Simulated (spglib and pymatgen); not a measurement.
Space group C2 (No. 5); a = 5.292 Å, b = 9.076 Å, c = 6.019 Å, α = γ = 90.00°, β = 106.69°

```csv
atom,site,symmetry,x,y,z
V,2a,2,0.0000,0.5004,0.0000
V,2a,2,0.0000,0.8343,0.0000
Cu,2b,2,0.5000,0.1642,0.5000
Cu,2b,2,0.5000,0.8378,0.5000
Cu,2b,2,0.5000,0.4973,0.5000
Ni,2a,2,0.0000,0.1661,0.0000
O,4c,1,0.4037,0.1625,0.1797
O,4c,1,0.3783,0.4958,0.1801
O,4c,1,0.1039,0.3415,0.8204
```

Problem. What layers does a cut along (010) meet, and what is the surface unit cell?

Solution. Surface mesh 5.292 Å × 6.019 Å, angle 106.7°, area 30.51 Å². The stacking repeats (up to a lateral shift) every 4.538 Å. Layers (atoms within 0.1 Å grouped), per mesh:

```
layer  height (Å)     atoms  gap to next (Å)
-----  ----------  --------  ---------------
1            0.04   V Cu O2             1.44
2            1.48   O2 Cu V             1.51
3            2.99  O2 Cu Ni             1.59
```

The structure is the DFT-relaxed one (GGA, GGA+U or r2SCAN) of Materials Project entry mp-1275560. (spglib and pymatgen; tolerance 0.01 Å.)
